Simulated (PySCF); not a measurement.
AlCl2, SMILES [Cl][Al+][Cl], charge +1.

Coordinates come from a TPSSh-D3(BJ)/def2-TZVP optimisation. The spin state was assumed, not searched. The isomer is the one that the SMILES or the coordinates give; other isomers of the formula were not compared.

The numbers are results of TDA-B3LYP/def2-SVPD in PySCF, not measurements.

Vertical excitations; the highest root listed may be one member of a degenerate set. Gas-phase values at a fixed geometry. State labels are in the subgroup D2h.

### Question
List the lowest excited states. (Estimate from the structure and the level; the computed values follow.)

### Answer

```tsv
state	symmetry	energy (eV)	λ (nm)	f	main pairs
S1	B2g	5.33	233	0.000	HOMO−1→LUMO (degenerate set)
S2	B3g	5.33	233	0.000	HOMO→LUMO (degenerate set)
S3	B3u	5.75	215	0.044	HOMO−2→LUMO (degenerate set)
S4	B2u	5.75	215	0.044	HOMO−3→LUMO (degenerate set)
S5	Au	7.00	177	0.000	HOMO−1→LUMO+1 50 %, HOMO→LUMO+2 50 %
S6	Au	7.05	176	0.000	HOMO→LUMO+2, HOMO−1→LUMO+1 (degenerate set)
S7	B1u	7.05	176	0.000	HOMO−1→LUMO+2, HOMO→LUMO+1 (degenerate set)
S8	B1u	7.15	173	0.009	HOMO−4→LUMO 56 %, HOMO→LUMO+1 22 %, HOMO−1→LUMO+2 22 %
S9	B1g	7.30	170	0.000	HOMO−2→LUMO+1 50 %, HOMO−3→LUMO+2 50 %
S10	Ag	7.36	168	0.000	HOMO−2→LUMO+2 50 %, HOMO−3→LUMO+1 50 %
T1	B2g	5.01	247	0	HOMO−1→LUMO (degenerate set)
T2	B3g	5.01	247	0	HOMO→LUMO (degenerate set)
T3	B3u	5.26	236	0	HOMO−2→LUMO (degenerate set)
T4	B2u	5.26	236	0	HOMO−3→LUMO (degenerate set)
```
Triplets are in the Tamm–Dancoff approximation.
